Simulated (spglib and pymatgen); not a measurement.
Space group I4/mmm (No. 139); a = 3.153 Å, b = 3.153 Å, c = 11.119 Å, α = 90.00°, β = 90.00°, γ = 90.00°

```csv
atom,site,symmetry,x,y,z
Hf,4e,4mm,0.0000,0.0000,0.3439
Cu,2a,4/mmm,0.0000,0.0000,0.0000
```

Problem. Generate every atomic position in the conventional cell.

Solution. 6 atoms, in fractional coordinates:

```json
[
 {"atom": "Hf", "x": "0.0000", "y": "0.0000", "z": "0.3439"},
 {"atom": "Hf", "x": "0.0000", "y": "0.0000", "z": "0.6561"},
 {"atom": "Hf", "x": "0.5000", "y": "0.5000", "z": "0.1561"},
 {"atom": "Hf", "x": "0.5000", "y": "0.5000", "z": "0.8439"},
 {"atom": "Cu", "x": "0.0000", "y": "0.0000", "z": "0.0000"},
 {"atom": "Cu", "x": "0.5000", "y": "0.5000", "z": "0.5000"}
]
```

The structure is the DFT-relaxed one (GGA, GGA+U or r2SCAN) of Materials Project entry mp-30581. By spglib and pymatgen, symprec 0.01 Å.
